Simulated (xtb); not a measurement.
xtb input (GFN-FF):

```bash
xtb mol.xyz --gfnff --opt tight --chrg 0 --uhf 0
```
mol.xyz:
```
2

Na    -0.00000000    -0.00000000    -0.15683307
H      0.00000000     0.00000000     1.72516373
```

End of the output:

```
         :::::::::::::::::::::::::::::::::::::::::::::::::::::
         ::                     SUMMARY                     ::
         :::::::::::::::::::::::::::::::::::::::::::::::::::::
         :: total energy              -0.099335271224 Eh    ::
         :: gradient norm              0.000103884808 Eh/a0 ::
         ::.................................................::
         :: bond energy               -0.042179476054 Eh    ::
         :: angle energy               0.000000000000 Eh    ::
         :: torsion energy             0.000000000000 Eh    ::
         :: repulsion energy           0.001684682781 Eh    ::
         :: electrostat energy        -0.058653624021 Eh    ::
         :: dispersion energy         -0.000186853930 Eh    ::
         :: HB energy                  0.000000000000 Eh    ::
         :: XB energy                  0.000000000000 Eh    ::
         :: bonded atm energy          0.000000000000 Eh    ::
         :: external energy            0.000000000000 Eh    ::
         :: add. restraining           0.000000000000 Eh    ::
         :: total charge               0.000000000000 e     ::
         :::::::::::::::::::::::::::::::::::::::::::::::::::::

           -------------------------------------------------
          |                Property Printout                |
           -------------------------------------------------

molecular dipole:
                 x           y           z       tot (Debye)
 q only:        0.000       0.000      -0.879       2.233
           -------------------------------------------------
          |                Geometry Summary                 |
           -------------------------------------------------

      molecular mass/u    :       23.9977100
   center of mass at/Å    :        0.0000000       0.0000000      -0.0229366
  moments of inertia/u·Å² :        0.0000000E+00   0.2998670E+01   0.2998670E+01
rotational constants/cm⁻¹ :             Infinity   0.5621703E+01   0.5621703E+01

 * 1 selected distances

     #   Z          #   Z                                           value/Å
     0   0      0   0                                     0.0000000 (max)

 * 0 distinct bonds (by element types)

   Z      Z             #   av. dist./Å        max./Å        min./Å

optimized geometry written to: xtbopt.xyz

           -------------------------------------------------
          | TOTAL ENERGY               -0.099335271224 Eh   |
          | GRADIENT NORM               0.000103884808 Eh/α |
           -------------------------------------------------
########################################################################
[WARNING] Runtime exception occurred
-1- gfnff_setup: Could not read topology file.
########################################################################

------------------------------------------------------------------------
------------------------------------------------------------------------
 total:
 SCF:
 ANC optimizer:
```
